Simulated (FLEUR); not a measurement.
# Magnetic state of Cr3PtN from several starts, part 3 of 3

Aim: find out whether Cr3PtN carries moments, and which collinear order costs least.

FLEUR MaX-R8.1; PBE; all-electron FLAPW, Dirac cores, scalar-relativistic bands.

So far. Step 4 (Order 3, typed as no spin polarisation): It lies 8.89 meV a seeded atom over the first start. Step 5 (A faulty input): listName must name a list in kpts.xml.

## Step 7: Spin–orbit coupling, moments along [001]

Level of this step: PBE; all-electron FLAPW, Dirac cores, scalar-relativistic bands with spin-orbit coupling (FLEUR).

Spin–orbit coupling ties the spins to the lattice and lets orbital moments form.

A new self-consistent run of the start ferri ++-, with the moments along z.

Input file inp.xml:

```
<?xml version="1.0" encoding="UTF-8" standalone="no"?>
<fleurInput fleurInputVersion="0.39">
   <comment>
      Cr3PtN
   </comment>
   <calculationSetup>
      <cutoffs Kmax="4.4" Gmax="13.2" GmaxXC="13.2" numbands="163"/>
      <scfLoop itmax="90" minDistance="0.00002" maxIterBroyd="15" imix="Anderson" alpha="0.05" precondParam="0.0" spinf="2.0" sdNocoIR="T"/>
      <coreElectrons ctail="T" frcor="F" kcrel="0" coretail_lmax="0"/>
      <xcFunctional name="pbe" relativisticCorrections="F"/>
      <magnetism jspins="2"/>
      <soc l_soc="T" theta="0.0" phi="0.0" spav="F"/>
      <expertModes spex="0" secvar="F"/>
      <geometryOptimization l_f="F" forcealpha="1.0" forcemix="BFGS" epsdisp="0.00001" epsforce="0.00001"/>
      <ldaU l_linMix="F" mixParam="0.05" spinf="1.0"/>
   </calculationSetup>
   <cell>
      <bzIntegration valenceElectrons="63.0" mode="hist" fermiSmearingEnergy="0.00110248">
         <kPointListSelection listName="default-1"/>
         <xi:include xmlns:xi="http://www.w3.org/2001/XInclude" href="kpts.xml"> </xi:include>
      </bzIntegration>
      <xi:include xmlns:xi="http://www.w3.org/2001/XInclude" href="sym.xml"> </xi:include>
      <bulkLattice scale="1.0">
         <bravaisMatrix>
            <row-1>    7.3952219457235273     0.0000000000000000     0.0000000000000000</row-1>
            <row-2>    0.0000000000000000     7.3952219457235273     0.0000000000000000</row-2>
            <row-3>    0.0000000000000000     0.0000000000000000     7.3952219457235273</row-3>
         </bravaisMatrix>
      </bulkLattice>
   </cell>
   <atomSpecies>
      <species name="Chromium (2.500" element="Cr" atomicNumber="24">
         <mtSphere radius="2.3" gridPoints="761" logIncrement="0.016"/>
         <atomicCutoffs lmax="8" lnonsphr="6"/>
         <electronConfig flipSpins="F">
            <coreConfig>(1s1/2) (2s1/2) (2p1/2) (2p3/2)</coreConfig>
            <valenceConfig>(3s1/2) (3p1/2) (3p3/2) (4s1/2) (3d3/2) (3d5/2)</valenceConfig>
            <stateOccupation state="(4s1/2)" spinUp="0.5" spinDown="0.5"/>
            <stateOccupation state="(3d3/2)" spinUp="1.0" spinDown="1.0"/>
            <stateOccupation state="(3d5/2)" spinUp="2.75" spinDown="0.25"/>
         </electronConfig>
         <energyParameters s="4" p="4" d="3" f="4"/>
         <lo type="SCLO" l="0" n="3" eDeriv="0"/>
         <lo type="SCLO" l="1" n="3" eDeriv="0"/>
      </species>
      <species name="Chromium (-2.500" element="Cr" atomicNumber="24">
         <mtSphere radius="2.3" gridPoints="761" logIncrement="0.016"/>
         <atomicCutoffs lmax="8" lnonsphr="6"/>
         <electronConfig flipSpins="F">
            <coreConfig>(1s1/2) (2s1/2) (2p1/2) (2p3/2)</coreConfig>
            <valenceConfig>(3s1/2) (3p1/2) (3p3/2) (4s1/2) (3d3/2) (3d5/2)</valenceConfig>
            <stateOccupation state="(4s1/2)" spinUp="0.5" spinDown="0.5"/>
            <stateOccupation state="(3d3/2)" spinUp="1.0" spinDown="1.0"/>
            <stateOccupation state="(3d5/2)" spinUp="0.25" spinDown="2.75"/>
         </electronConfig>
         <energyParameters s="4" p="4" d="3" f="4"/>
         <lo type="SCLO" l="0" n="3" eDeriv="0"/>
         <lo type="SCLO" l="1" n="3" eDeriv="0"/>
      </species>
      <species name="Platinum (Pt)" element="Pt" atomicNumber="78">
         <mtSphere radius="2.8" gridPoints="925" logIncrement="0.015"/>
         <atomicCutoffs lmax="10" lnonsphr="8"/>
         <electronConfig flipSpins="F">
            <coreConfig>(1s1/2) (2s1/2) (2p1/2) (2p3/2) (3s1/2) (3p1/2) (3p3/2) (4s1/2) (3d3/2) (3d5/2) (4p1/2) (4p3/2) (5s1/2) (4d3/2) (4d5/2) (4f5/2) (4f7/2)</coreConfig>
            <valenceConfig>(5p1/2) (5p3/2) (6s1/2) (5d3/2) (5d5/2)</valenceConfig>
            <stateOccupation state="(6s1/2)" spinUp="0.500000" spinDown="0.500000"/>
            <stateOccupation state="(5d3/2)" spinUp="1.800000" spinDown="1.800000"/>
            <stateOccupation state="(5d5/2)" spinUp="2.700000" spinDown="2.700000"/>
         </electronConfig>
         <energyParameters s="6" p="6" d="5" f="5"/>
         <lo type="SCLO" l="1" n="5" eDeriv="0"/>
      </species>
      <species name="Nitrogen (N)" element="N" atomicNumber="7">
         <mtSphere radius="1.3" gridPoints="431" logIncrement="0.024"/>
         <atomicCutoffs lmax="6" lnonsphr="4"/>
         <electronConfig flipSpins="F">
            <coreConfig>(1s1/2)</coreConfig>
            <valenceConfig>(2s1/2) (2p1/2) (2p3/2)</valenceConfig>
            <stateOccupation state="(2p1/2)" spinUp="0.500000" spinDown="0.500000"/>
            <stateOccupation state="(2p3/2)" spinUp="1.000000" spinDown="1.000000"/>
         </electronConfig>
         <energyParameters s="2" p="2" d="3" f="4"/>
      </species>
   </atomSpecies>
   <atomGroups>
      <atomGroup species="Chromium (2.500">
         <relPos label="                   1">1.000/2.000 .0000000000 1.000/2.000</relPos>
         <relPos label="                   2">.0000000000 1.000/2.000 1.000/2.000</relPos>
         <force calculate="T" relaxXYZ="TTT"/>
      </atomGroup>
      <atomGroup species="Chromium (-2.500">
         <relPos label="                   3">1.000/2.000 1.000/2.000 .0000000000</relPos>
         <force calculate="T" relaxXYZ="TTT"/>
      </atomGroup>
      <atomGroup species="Platinum (Pt)">
         <relPos label="                   4">.0000000000 .0000000000 .0000000000</relPos>
         <force calculate="T" relaxXYZ="TTT"/>
      </atomGroup>
      <atomGroup species="Nitrogen (N)">
         <relPos label="                   5">1.000/2.000 1.000/2.000 1.000/2.000</relPos>
         <force calculate="T" relaxXYZ="TTT"/>
      </atomGroup>
   </atomGroups>
   <output dos="F" band="F" slice="F">
      <bandDOS minEnergy="-.5*Htr" maxEnergy="0.5*Htr" sigma="0.015" storeEVData="T"/>
      <plotting iplot="0" polar="F">
         <plot TwoD="T" vec1="  1.0  0.0  0.0" vec2="  0.0  1.0  0.0" vec3="  0.0  0.0  1.0" zero="  0.0  0.0  0.0" file="plot"/>
      </plotting>
      <moessbauerParams electricFieldGradient="F" isomerShift="F" coreHyperfine="F" valenceHyperfine="F"/>
   </output>
</fleurInput>
```

Input file crystal.txt:

```
Cr3PtN
&input film=F cartesian=F /
3.91338292330  0.00000000000  0.00000000000
0.00000000000  3.91338292330  0.00000000000
0.00000000000  0.00000000000  3.91338292330
1.8897261246
1.0 1.0 1.0

5
24 0.50000000000  0.00000000000  0.50000000000 : 2.500
24 0.00000000000  0.50000000000  0.50000000000 : 2.500
24 0.50000000000  0.50000000000  0.00000000000 : -2.500
78 0.00000000000  0.00000000000  0.00000000000
7 0.50000000000  0.50000000000  0.50000000000

&soc 0.0000000 0.0000000 /
&kpt div1=8 div2=8 div3=8 gamma=T /
```

Command:

```sh
OMP_NUM_THREADS=1 inpgen -f crystal.txt > inpgen.log  # inp.xml is then edited as shown
OMP_NUM_THREADS=1 mpirun -n 4 fleur_MPI > fleur.log
```

Log:

```text
[banner, memory and clock lines left out]
Welcome to FLEUR        (www.flapw.de)
      MaX-Release 8.1          (www.max-centre.eu)

 ========== k-point set info ==========
 Selected k-point list: default-1
 k-point list type: mesh
 0 x 0 x 0
 Number of k points: 92

 [... set-up left out ...]
 Iteration:     1   Distance:      40.48647430 me/bohr^3
 Iteration:     2   Distance:      33.41110473 me/bohr^3
 Iteration:     3   Distance:      11.88219958 me/bohr^3
 Iteration:     4   Distance:      10.53186132 me/bohr^3
 Iteration:     5   Distance:       8.98166922 me/bohr^3
 Iteration:     6   Distance:       6.92776140 me/bohr^3
 Iteration:     7   Distance:       2.49027452 me/bohr^3
 Iteration:     8   Distance:       2.36812540 me/bohr^3
 Iteration:     9   Distance:       1.23153292 me/bohr^3
 Iteration:    10   Distance:       1.12014777 me/bohr^3
[... 18 iterations left out ...]
 Iteration:    29   Distance:       0.00034144 me/bohr^3
 Iteration:    30   Distance:       0.00032414 me/bohr^3
 Iteration:    31   Distance:       0.00030769 me/bohr^3
 Iteration:    32   Distance:       0.00024614 me/bohr^3
 Iteration:    33   Distance:       0.00013275 me/bohr^3
 Iteration:    34   Distance:       0.00007306 me/bohr^3
 Iteration:    35   Distance:       0.00005908 me/bohr^3
 Iteration:    36   Distance:       0.00005361 me/bohr^3
 Iteration:    37   Distance:       0.00003044 me/bohr^3
 Iteration:    38   Distance:       0.00001477 me/bohr^3

 ********************************************************************
 Run finished successfully
 Stop message:
   all done
 ********************************************************************

--- out.xml (last complete iteration) ---
<iteration numberForCurrentRun="   38" overallNumber="   38">
         [... left out ...]
         <bandgap value="0.0007601644" units="eV"/>
         <sumValenceSingleParticleEnergies value="-17.8014865829" units="Htr"/>
         <FermiEnergy value="0.6867923503" units="Htr"/>
         [... left out ...]
         <magneticMomentsInMTSpheres units="muBohr">
            <globalMagMoment atomType="1" vec="0.00000   0.00000   1.65630"/>
            <globalMagMoment atomType="2" vec="0.00000   0.00000  -2.12371"/>
            <globalMagMoment atomType="3" vec="0.00000   0.00000   0.04501"/>
            <globalMagMoment atomType="4" vec="0.00000   0.00000  -0.01425"/>
         </magneticMomentsInMTSpheres>
         <orbitalMomentsInMTSpheres units="muBohr">
            <globalMagMoment atomType="1" vec="0.00000   0.00000   0.02499"/>
            <globalMagMoment atomType="2" vec="0.00000   0.00000  -0.03442"/>
            <globalMagMoment atomType="3" vec="0.00000   0.00000   0.01507"/>
            <globalMagMoment atomType="4" vec="0.00000   0.00000   0.00093"/>
         </orbitalMomentsInMTSpheres>
         [... left out ...]
         <totalEnergy value="   -21654.2556594241" units="Htr">
            <sumOfEigenvalues value="   -13142.4171460462">
               <coreElectrons value="-13124.6156594632"/>
               <valenceElectrons value="-17.8014865829"/>
            </sumOfEigenvalues>
         [... left out ...]
            <freeEnergy value="-21654.2561402039"/>
            <extrapolationTo0K value="-21654.2558998140"/>
         </totalEnergy>
         <densityConvergence units="me/bohr^3">
            <chargeDensity spin="1" distance="0.0000072875"/>
            <chargeDensity spin="2" distance="0.0000092952"/>
            <overallChargeDensity distance="0.0000078026"/>
            <spinDensity distance="0.0000147694"/>
         </densityConvergence>
      </iteration>
```

Wall time 16 min (4 MPI ranks of Arm Neoverse V1, shared host); peak memory 1 GiB; 65 min of CPU time.

Spin moment in the muffin-tin sphere by atom:

| atom | spin moment in the muffin-tin sphere (μB) |
| --- | --- |
| Cr1 | 1.66 |
| Cr2 | 1.66 |
| Cr3 | -2.12 |
| Pt4 | 0.04 |
| N5 | -0.01 |

Read from the output:

- free energy: -589242.3277 eV
- program's band gap on this mesh (in a metal only a level spacing): 7.60e-4 eV
- magnetization: 1.259 μB
- final state: ferrimagnetic
- orbital moment along the spin: 0.03442 μB

Orbital moment in the sphere, along the spin axis by atom:

```
atom  orbital moment in the sphere, along the spin axis (μB)
 Cr1                                                  0.0250
 Cr2                                                  0.0250
 Cr3                                                 -0.0344
 Pt4                                                  0.0151
  N5                                                  0.0009
```

## Step 8: Summary of results

| Property | Result |
| --- | --- |
| lowest state found | ferrimagnetic (typed ferri ++-) |
| largest site spin moment | 2.14 μB |
| next finished state | ferromagnetic, 137 meV a seeded atom higher |
| energy gained by spin polarisation | 146 meV a seeded atom |
| orbital moment on the atom of largest spin, along its spin (spin–orbit run) | 0.0344 μB |

The lowest state found is ferrimagnetic, reached from the start ferri ++-, with moments up to 2.14 μB. The next finished state costs 137 meV a seeded atom. On the atom of largest spin the orbital moment is almost quenched. Only 3 starts were tried; other patterns of signs, canted and longer-period orders were not.

[Logs and program files are shortened in this print: banners, set-up blocks, solver, clock and traceback lines can be left out without a mark of their own.]

[Logs are printed without paths, hosts, clocks, repeated set-up lines and the standing remarks that a program may print on its own settings, such as how far it seeks lower states.]

[Hosts, paths, dates, database ids (printed as entryN), source tags and the programs' standing remarks are cut or masked in the printed files.]

[Where a cell is said to come from a database of computed structures, the database is the Materials Project.]
